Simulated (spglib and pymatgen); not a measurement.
```cif
data_Ho8Rh4Si12
_chemical_formula_sum 'Ho8 Si12 Rh4'
_space_group_name_H-M_alt 'P63/mmc'
_space_group_IT_number 194
_space_group_name_Hall '-P 6c 2c'
_cell_length_a 8.11398
_cell_length_b 8.11398
_cell_length_c 7.86027
_cell_angle_alpha 90.000
_cell_angle_beta 90.000
_cell_angle_gamma 120.000
loop_
_atom_site_label
_atom_site_type_symbol
_atom_site_symmetry_multiplicity
_atom_site_Wyckoff_symbol
_atom_site_fract_x
_atom_site_fract_y
_atom_site_fract_z
_atom_site_occupancy
Ho1 Ho 2 b 0.00000 0.00000 0.25000 1
Ho2 Ho 6 h 0.50814 0.01628 0.25000 1
Si1 Si 12 k 0.16697 0.33395 0.00016 1
Rh1 Rh 4 f 0.33333 0.66667 0.03089 1
```

Problem. Which lines does a powder of this crystal give with Co Kα radiation (λ = 1.79026 Å)?

Solution. Simulated powder pattern, Co Kα, λ = 1.79026 Å (kinematic, ideal powder, no thermal factors, no anomalous dispersion; the 30 strongest lines at most, above 1 %, up to 2θ = 90°):

```csv
2θ (°),d (Å),I/Imax (%),hkl
14.64,7.027,4.7,(1 0 -1 0)
25.49,4.057,5.7,(1 1 -2 0)
26.33,3.930,5.0,(0002)
29.52,3.513,32,(2 0 -2 0)
30.25,3.430,1.4,(1 0 -1 2)
36.98,2.823,3.3,(1 1 -2 2)
39.97,2.619,100,(2 0 -2 2)
41.68,2.516,2.7,(2 1 -3 1)
42.77,2.455,2.2,(1 0 -1 3)
44.93,2.342,1.2,(3 0 -3 0)
52.37,2.028,35,(2 2 -4 0)
52.83,2.012,1.3,(3 0 -3 2)
54.20,1.965,9.6,(0004)
59.55,1.803,3.8,(2 2 -4 2)
61.27,1.757,4.4,(4 0 -4 0)
62.92,1.715,9.8,(2 0 -2 4)
67.85,1.604,21,(4 0 -4 2)
69.84,1.564,1.0,(3 1 -4 3)
78.72,1.411,20,(2 2 -4 4)
81.38,1.373,2.1,(3 2 -5 3)
82.85,1.353,1.7,(2 1 -3 5)
84.76,1.328,3.5,(4 2 -6 0)
86.23,1.310,4.1,(4 0 -4 4)
```

Coordinates from mp-17485 of the Materials Project (computed, not measured). Analysis: spglib and pymatgen, 0.01 Å.
